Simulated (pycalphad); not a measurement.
Source of the numbers: pycalphad with the COST 507 light-alloy database (1999); pressure 1 atm. These are 1990s assessments: newer ones move some temperatures and phases.

## Al-2.882Sn (wt.%): equilibrium cooling sequence

```json
[
 {"T (°C)": "656.1", "phases above": "liquid", "phases below": "fcc + liquid"},
 {"T (°C)": "229.0", "phases above": "fcc + liquid", "phases below": "bct (Sn) + fcc"}
]
```

Changes were sought between steps of 25 K, so a narrower field can be missed.
